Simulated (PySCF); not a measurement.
Gas-phase reaction: 2 SiH3Br = SiBr2 + SiH4 + 2 H

Method: PySCF energies (xtb for GFN2) plus ideal-gas RRHO corrections (1 bar). Table values come from the NASA 1993 polynomials. † marks an energy on the PBE0/def2-TZVP geometry and frequencies; other levels use their own. Open shells (unrestricted): H (multiplicity 2); the rest are closed-shell singlets. GFN2 has no spin-polarisation term. Br: all electrons, no relativistic terms. The table's entry may be an old estimate for SiH3Br, SiBr2 (not checked at source).

BLYP/def2-TZVP† gives ΔH°(298 K) = 536.2 kJ.

### Question
What does GFN2-xTB give, and where does the table lie?

### Answer
GFN2-xTB: 736.4 kJ. Table: 574.5 kJ.
